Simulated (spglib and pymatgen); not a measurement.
Ce2SeS structure problem

```cif
data_Ce2SSe
_chemical_formula_sum 'Ce2 Se1 S1'
_space_group_name_H-M_alt 'P4/mmm'
_space_group_IT_number 123
_space_group_name_Hall '-P 4 2'
_cell_length_a 4.11966
_cell_length_b 4.11966
_cell_length_c 5.82739
_cell_angle_alpha 90.000
_cell_angle_beta 90.000
_cell_angle_gamma 90.000
loop_
_atom_site_label
_atom_site_type_symbol
_atom_site_symmetry_multiplicity
_atom_site_Wyckoff_symbol
_atom_site_fract_x
_atom_site_fract_y
_atom_site_fract_z
_atom_site_occupancy
Ce1 Ce 1 a 0.00000 0.00000 0.00000 1
Ce2 Ce 1 d 0.50000 0.50000 0.50000 1
Se1 Se 1 c 0.50000 0.50000 0.00000 1
S1 S 1 b 0.00000 0.00000 0.50000 1
```

**Question.** Which lines does a powder of this crystal give with Fe Kα radiation (λ = 1.93735 Å)?

**Answer.** Simulated powder pattern, Fe Kα, λ = 1.93735 Å (kinematic, ideal powder, no thermal factors, no anomalous dispersion; the 30 strongest lines at most, above 1 %, up to 2θ = 90°):

```json
[
 {"2θ (°)": "19.14", "d (Å)": "5.827", "I/Imax (%)": "3.7", "hkl": "(001)"},
 {"2θ (°)": "27.20", "d (Å)": "4.120", "I/Imax (%)": "3.4", "hkl": "(100)"},
 {"2θ (°)": "33.47", "d (Å)": "3.364", "I/Imax (%)": "49", "hkl": "(101)"},
 {"2θ (°)": "38.84", "d (Å)": "2.914", "I/Imax (%)": "50", "hkl": "(002)"},
 {"2θ (°)": "38.84", "d (Å)": "2.913", "I/Imax (%)": "100", "hkl": "(110)"},
 {"2θ (°)": "43.65", "d (Å)": "2.606", "I/Imax (%)": "2.1", "hkl": "(111)"},
 {"2θ (°)": "48.06", "d (Å)": "2.379", "I/Imax (%)": "1.6", "hkl": "(102)"},
 {"2θ (°)": "56.10", "d (Å)": "2.060", "I/Imax (%)": "70", "hkl": "(112)"},
 {"2θ (°)": "56.10", "d (Å)": "2.060", "I/Imax (%)": "35", "hkl": "(200)"},
 {"2θ (°)": "66.92", "d (Å)": "1.757", "I/Imax (%)": "7.6", "hkl": "(103)"},
 {"2θ (°)": "66.93", "d (Å)": "1.757", "I/Imax (%)": "15", "hkl": "(211)"},
 {"2θ (°)": "70.33", "d (Å)": "1.682", "I/Imax (%)": "37", "hkl": "(202)"},
 {"2θ (°)": "83.35", "d (Å)": "1.457", "I/Imax (%)": "6.0", "hkl": "(004)"},
 {"2θ (°)": "83.37", "d (Å)": "1.457", "I/Imax (%)": "12", "hkl": "(220)"}
]
```

The structure is the DFT-relaxed one (GGA, GGA+U or r2SCAN) of Materials Project entry mp-1226737. Worked out with spglib and pymatgen to 0.01 Å.
